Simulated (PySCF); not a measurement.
Al2(mu-Cl)2(H)4 (Al2Cl2H4), SMILES [Cl][AlH2].[Cl][AlH2] (of the two monomers; the molecule is their bridged dimer), neutral, multiplicity 1. Atoms are numbered in the order given.

```xyz
8

Al     0.0000     0.0000     1.6427
Al     0.0000     0.0000    -1.6427
Cl     0.0000     1.6366     0.0000
H     -1.4169     0.0000     2.3333
H      1.4169     0.0000     2.3333
Cl     0.0000    -1.6366     0.0000
H     -1.4169     0.0000    -2.3333
H      1.4169     0.0000    -2.3333
```

Geometry: PBE0-D3(BJ)/def2-SVP. The isomer is the one that the SMILES or the coordinates give; other isomers of the formula were not compared.

Method: PBE/def2-TZVP (PySCF).

Gas-phase values at a fixed geometry.

| Quantity | Value |
|---|---|
| total energy | -1407.18364 hartree |
| point group | D2h |
| highest occupied level | -7.13 eV |
| lowest empty level | -1.74 eV |
| orbital gap | 5.39 eV |
| dipole moment | 0.00 D |
| quadrupole, principal values (traceless, Buckingham form, about the centre of nuclear charge) | -5.73, 0.25, 5.48 D·Å |
| mean static polarisability | 79.7 bohr³ (11.81 Å³) |
| polarisability, principal values | 70.3, 77.0, 91.8 bohr³ |
